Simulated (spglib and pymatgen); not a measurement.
Cu3Ge in P6₃/mmc

Space group P6₃/mmc (No. 194); a = b = 5.2347 Å, c = 4.1655 Å, α = β = 90.00°, γ = 120.00°

```json
[
 {"atom": "Cu", "site": "6h", "symmetry": "mm2", "x": "0.1646", "y": "0.3292", "z": "0.2500"},
 {"atom": "Ge", "site": "2d", "symmetry": "-6m2", "x": "0.6667", "y": "0.3333", "z": "0.2500"}
]
```

In the conventional cell, repeated periodically, the Cu atom at (0.1646, 0.3292, 0.2500) of the first cell is replaced by Sc; no atom relaxes.

**Question.** Which space group has the crystal after this change?

**Answer.** Orthorhombic, point group mm2 (order 4, from 24), Pearson symbol oS16. (No energy is implied.) Sites in one of the equivalent settings:

Space group Amm2 (No. 38); a = 4.165 Å, b = 5.235 Å, c = 9.067 Å, α = β = γ = 90.00°

| atom | site | symmetry | x | y | z |
|---|---|---|---|---|---|
| Cu | 4e | m.. | 0.5000 | 0.2469 | 0.0823 |
| Cu | 4d | m.. | 0.0000 | 0.2531 | 0.4177 |
| Sc | 2a | mm2 | 0.0000 | 0.0000 | 0.1646 |
| Cu | 2b | mm2 | 0.5000 | 0.5000 | 0.3354 |
| Ge | 2a | mm2 | 0.0000 | 0.0000 | 0.6667 |
| Ge | 2b | mm2 | 0.5000 | 0.5000 | 0.8333 |

Coordinates from mp-1184021 of the Materials Project (computed, not measured). By spglib and pymatgen, symprec 0.01 Å.
